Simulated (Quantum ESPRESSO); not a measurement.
```
CELL_PARAMETERS angstrom
      0.00000     6.65813     6.65813
      6.65813     0.00000     6.65813
      6.65813     6.65813     0.00000
ATOMIC_POSITIONS crystal
  Cs 0.75000 0.75000 0.75000
  Cs 0.25000 0.25000 0.25000
  Cs 0.50000 0.50000 0.50000
  Sb 0.00000 0.00000 0.00000
  I  0.77232 0.22768 0.22768
  I  0.22768 0.77232 0.77232
  I  0.22768 0.77232 0.22768
  I  0.77232 0.22768 0.77232
  I  0.22768 0.22768 0.77232
  I  0.77232 0.77232 0.22768
```
The geometry is a computed Materials Project entry, not a measured one. It is Cs3SbI6 in Fm-3m; whether this form has been observed was not checked. Stability against distortions was not tested.

A lattice sum over point charges, one formal value an element (Cs +1, Sb +3, I -1), with no Sternheimer factor, costs far less than a self-consistent run. Taken along the main axis of each site's self-consistent tensor, it gives:

| site | V along that axis, point charges (a.u.) |
|---|---|
| I (atoms 5, 6, 7, 8, 9, 10) | 0.027 |

Task: How do the values of PBE PAW (JTH datasets; density from pw.x of a modified build of Quantum ESPRESSO, gradients reconstructed from it by a script) compare?

Result: 
| site | Vzz, PAW (a.u.) | PAW over point charges |
|---|---|---|
| I | 3.847 | 140 |
  Cores are frozen. I had no test against all-electron runs. Spin–orbit coupling is left out, a limit on I.
